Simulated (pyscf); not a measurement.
Single points on ωB97X-D3(BJ)/def2-SVP structures (PySCF, gas phase).

Task: How much does it cost (ΔH, 298 K, ωB97M-D3(BJ)/def2-TZVP) to split H₃C–N(CH₃)–Sc(NH₂)–NH₂ at its N–Sc bond into H₃C–N•–CH₃ + [H₂N–Sc–NH₂]•?

Result: N–Sc to H₃C–N•–CH₃ + [H₂N–Sc–NH₂]•: 3.83 eV. The 7 functionals that were run give +3.63 (PBE) to +3.96 eV (ωB97X-D3(BJ)/def2-TZVP). The radicals are drawn with the spin at the cut bond; how far it spreads was not checked. H₃C–N•–CH₃ lies 0.44 eV over its isomer H₃C–CH•–NH₂ (electronic energy, ωB97M-D3(BJ)/def2-TZVP). Other isomers of [H₂N–Sc–NH₂]• were not searched in full and may lie lower. Open-shell species with a d-block atom are single-reference here; other states, and whether the spin sits on metal or ligand, were not checked.
